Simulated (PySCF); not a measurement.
Gas-phase reaction: WO₂(OH)₂ + 2 F₂ = WO₂F₂ + H₂O + F₂O

Energies from PySCF (xtb for GFN2), thermal terms from the rigid-rotor harmonic-oscillator model, ideal gas at 1 bar. † marks an energy on the PBE0/def2-TZVP geometry and frequencies; other levels use their own. MP2 freezes the core. All species are closed-shell singlets. W: scalar-relativistic def2 core potential, no spin-orbit coupling. WO₂F₂: computed as isolated molecules; such fragments, hydroxides, amides, oligomers or adducts are transient or little studied in the gas. MP2 isn't extrapolated to the basis-set limit. Warning, point group unlike the PBE0 one: WO₂(OH)₂, WO₂F₂ (GFN2-xTB).

| level | ΔH°(298 K), kJ |
|---|---|
| GFN2-xTB | -349 |
| M06-2X/def2-TZVP† | [?] |
| MP2/def2-SVP† | -310 |
| MP2/def2-TZVPP† | -323 |
| PBE/def2-SVP | [?] |
| PBE/def2-TZVP† | -324 |
| PBE0/def2-QZVP† | -330 |
| PBE0/def2-TZVP | [?] |
| LDA/def2-TZVP† | -330 |
| ωB97M-V/def2-TZVP† | [?] |
| ωB97X-V/def2-TZVP† | -320 |

### Question
Complete the blanks.

### Answer

- M06-2X/def2-TZVP†, ΔH°(298 K), kJ: -313
- PBE/def2-SVP, ΔH°(298 K), kJ: -318
- PBE0/def2-TZVP, ΔH°(298 K), kJ: -320
- ωB97M-V/def2-TZVP†, ΔH°(298 K), kJ: -317
